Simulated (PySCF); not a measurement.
Gas-phase reaction: GaNH₂ + H₂ ⇌ GaH + NH₃

Method: PySCF energies plus ideal-gas RRHO corrections (1 bar). † marks an energy on the PBE0/def2-TZVP geometry and frequencies; other levels use their own. CCSD(T) freezes the core. 6-31G* has spherical d functions here. All species are closed-shell singlets. B3LYP is the form with VWN-RPA correlation. Ga: all electrons, no relativistic terms. GaNH₂, GaH: computed as isolated molecules; such fragments, hydroxides, amides, oligomers or adducts are transient or little studied in the gas. CCSD(T) isn't extrapolated to the basis-set limit; its ΔH°(298 K) is 69.7 kJ in def2-SVP and 73.5 kJ in def2-TZVPP. The harmonic model lacks anharmonicity and excited electronic states, which grow with temperature; levels with a mode under 35 cm⁻¹ are left out.

ΔH° and ΔS° at 298 K: B3LYP/6-31G* 75 kJ, 10 J/K; CCSD(T)/def2-SVP† 70 kJ, 10 J/K; HF/6-31G* 45 kJ, 12 J/K.

Question: With the heat capacities included, give log10 K (1 bar) at 500, 600, 1000, 1400, 2000 K from B3LYP/6-31G*, CCSD(T)/def2-SVP†, HF/6-31G*.

Answer: 
```csv
T (K),B3LYP/6-31G*,CCSD(T)/def2-SVP†,HF/6-31G*
500,-7.4,-6.8,-4.2
600,-6.2,-5.7,-3.5
1000,-3.8,-3.5,-2.1
1400,-2.8,-2.6,-1.6
2000,-2.1,-1.9,-1.2
```
